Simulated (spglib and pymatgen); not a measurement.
Total pair distribution g(r) of the ideal crystal, all pairs weighted alike, broadened by a Gaussian of σ = 0.08 Å:

```csv
r (Å),g(r)
1.5,0.00
1.6,0.17
1.7,1.37
1.8,2.41
1.9,0.94
2.0,0.08
2.1,0.00
2.2,0.00
2.3,0.00
2.4,0.01
2.5,0.12
2.6,0.75
2.7,1.96
2.8,2.56
2.9,2.22
3.0,1.66
3.1,1.02
3.2,0.64
3.3,0.78
3.4,1.02
3.5,1.26
3.6,1.28
3.7,1.15
3.8,1.12
3.9,1.06
4.0,1.01
4.1,0.81
4.2,0.52
4.3,0.73
4.4,0.79
4.5,0.66
4.6,0.71
4.7,0.86
4.8,1.11
4.9,1.23
5.0,1.15
5.1,0.92
5.2,0.84
5.3,1.10
5.4,1.46
5.5,1.55
5.6,1.13
5.7,0.66
5.8,0.62
5.9,0.81
6.0,1.15
```

Task: To which candidate does the pair distribution belong?
A) VOF, P2₁ (No. 4), a = 4.6079 Å, b = 4.6294 Å, c = 9.2332 Å, α = γ = 90.00°, β = 90.16°
B) BaTiO3, C222₁ (No. 20), a = 5.7768 Å, b = 9.9505 Å, c = 14.0190 Å, α = β = γ = 90.00°
C) Ba2VO4, P2₁/c (No. 14), a = 6.1656 Å, b = 7.7387 Å, c = 11.6600 Å, α = γ = 90.00°, β = 117.95°

Result: C, Ba2VO4, P2₁/c (No. 14), a = 6.1656 Å, b = 7.7387 Å, c = 11.6600 Å, α = γ = 90.00°, β = 117.95°

Other candidates: VOF, DFT-relaxed, Materials Project mp-764900; BaTiO3, DFT-relaxed, Materials Project mp-558125.

Coordinates from mp-19096 of the Materials Project (computed, not measured). Worked out with spglib and pymatgen to 0.01 Å.
